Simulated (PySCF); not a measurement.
Gas-phase reaction: TaOCl3 + 2 Cl + 2 F ⇌ TaCl5 + F2O

Computed with PySCF (xtb for GFN2) and rigid-rotor harmonic-oscillator thermochemistry at 1 bar. † marks an energy on the PBE0/def2-TZVP geometry and frequencies; other levels use their own. Open shells (unrestricted): Cl (multiplicity 2), F (multiplicity 2); the rest are closed-shell singlets. GFN2 has no spin-polarisation term. Spin-orbit splitting is ignored; it lowers the true energy and changes the entropy of Cl, F. B3LYP is the form with VWN-RPA correlation. Ta: scalar-relativistic def2 core potential, no spin-orbit coupling.

B3LYP/def2-TZVP† gives ΔH°(298 K) = -350 kJ.

### Question
What do LDA/def2-TZVP†, GFN2-xTB, PBE0/def2-SVP† give?

### Answer
LDA/def2-TZVP†: -718 kJ; GFN2-xTB: -647 kJ; PBE0/def2-SVP†: -388 kJ. For scale, ΔH°(298 K) is -350 kJ at this level, -396 kJ at ωB97M-V/def2-TZVP†, and runs from -718 to 117 kJ over the 17 levels computed.
